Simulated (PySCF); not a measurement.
Gas-phase reaction: 5 Al(CH3)3 ⇌ 5 AlH(CH3)2 + C2H2 (acetylene) + C3H8

Energies from PySCF, thermal terms from the rigid-rotor harmonic-oscillator model, ideal gas at 1 bar. † marks an energy on the PBE0/def2-TZVP geometry and frequencies. MP2 freezes the core. All species are closed-shell singlets. B3LYP is the form with VWN-RPA correlation. Methyl groups turn as free rotors in Al(CH3)3, AlH(CH3)2. AlH(CH3)2: computed as isolated molecules; such fragments, hydroxides, amides, oligomers or adducts are transient or little studied in the gas. MP2 isn't extrapolated to the basis-set limit; its ΔH°(298 K) is 402.3 kJ in def2-SVP and 447.5 kJ in def2-TZVPP. The harmonic model lacks anharmonicity and excited electronic states, which grow with temperature; levels with a mode under 35 cm⁻¹ are left out. Internal rotation in C3H8 is treated as a harmonic vibration of one conformer, which makes the entropy rough.

```json
[
 {"level": "B3LYP/def2-TZVP†", "ΔE electronic, kJ": "442", "ΔH°(298 K), kJ": "410", "ΔS°(298 K), J/K": "284", "ΔG°(800 K), kJ": "184"},
 {"level": "BLYP/def2-TZVP†", "ΔE electronic, kJ": "421", "ΔH°(298 K), kJ": "388", "ΔS°(298 K), J/K": "284", "ΔG°(800 K), kJ": "162"},
 {"level": "M06-2X/def2-TZVP†", "ΔE electronic, kJ": "504", "ΔH°(298 K), kJ": "472", "ΔS°(298 K), J/K": "284", "ΔG°(800 K), kJ": "246"},
 {"level": "MP2/def2-SVP†", "ΔE electronic, kJ": "435", "ΔH°(298 K), kJ": "402", "ΔS°(298 K), J/K": "284", "ΔG°(800 K), kJ": "176"},
 {"level": "PBE/def2-TZVP†", "ΔE electronic, kJ": "484", "ΔH°(298 K), kJ": "452", "ΔS°(298 K), J/K": "284", "ΔG°(800 K), kJ": "226"},
 {"level": "PBE0/def2-QZVP†", "ΔE electronic, kJ": "500", "ΔH°(298 K), kJ": "468", "ΔS°(298 K), J/K": "284", "ΔG°(800 K), kJ": "242"},
 {"level": "PBE0/def2-SVP†", "ΔE electronic, kJ": "493", "ΔH°(298 K), kJ": "461", "ΔS°(298 K), J/K": "284", "ΔG°(800 K), kJ": "235"},
 {"level": "r2SCAN/def2-TZVP†", "ΔE electronic, kJ": "504", "ΔH°(298 K), kJ": "471", "ΔS°(298 K), J/K": "284", "ΔG°(800 K), kJ": "246"},
 {"level": "LDA/def2-TZVP†", "ΔE electronic, kJ": "548", "ΔH°(298 K), kJ": "516", "ΔS°(298 K), J/K": "284", "ΔG°(800 K), kJ": "290"}
]
```
ΔH° is lowest at BLYP/def2-TZVP† and highest at LDA/def2-TZVP†. No reference value is set beside these.
